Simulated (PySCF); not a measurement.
Gas-phase reaction: (CH3)2SiH2 + C6H6 → vinylsilane + 2 C3H4 (propyne)

Method: PySCF energies plus ideal-gas RRHO corrections (1 bar). † marks an energy on the PBE0/def2-TZVP geometry and frequencies; other levels use their own. CCSD(T) freezes the core. All species are closed-shell singlets. B3LYP is the form with VWN-RPA correlation. CCSD(T) isn't extrapolated to the basis-set limit. The harmonic model lacks anharmonicity and excited electronic states, which grow with temperature; levels with a mode under 35 cm⁻¹ are left out. Internal rotation in (CH3)2SiH2, vinylsilane is treated as a harmonic vibration of one conformer, which makes the entropy rough.

```csv
level,"ΔE electronic, kJ","ΔH°(298 K), kJ","ΔS°(298 K), J/K","ΔG°(600 K), kJ"
B3LYP/def2-TZVP†,479,456,214,326
CCSD(T)/def2-SVP†,495,471,214,341
PBE/def2-SVP,545,521,216,389
LDA/def2-TZVP†,596,573,214,443
ωB97M-V/def2-TZVP†,507,484,214,354
```
ΔH° is lowest at B3LYP/def2-TZVP† and highest at LDA/def2-TZVP†. No reference value is set beside these.
